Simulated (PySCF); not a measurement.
Computed shifts of a molecule C₃H₅BO₂, PBE/pcSseg-1 in PySCF, GIAO, gas phase, equivalent atoms averaged, in ppm (number of nuclei): ¹³C: 187.2 (1), 106.1 (1), 70.1 (1). ¹H: 8.05 (1), 5.41 (1), 4.97 (1), 3.99 (2). References: ¹⁷O against H2O (σ = 334.3 ppm); ¹¹B against BF3 (σ = 83.9 ppm); ¹³C against TMS (σ = 182.0 ppm); ¹H against TMS (σ = 31.49 ppm), references at their B3LYP-D3(BJ)/def2-TZVP geometries, non-relativistic. Geometry: B3LYP-D3(BJ)/def2-SVP. One conformer was computed; it need not be the lowest.

Which molecule gave these data?
(A) OB1C=COC1
(B) CB1OCC1=O
(C) OCB1C=CO1
(D) OB1C=CCO1

A, OB1C=COC1
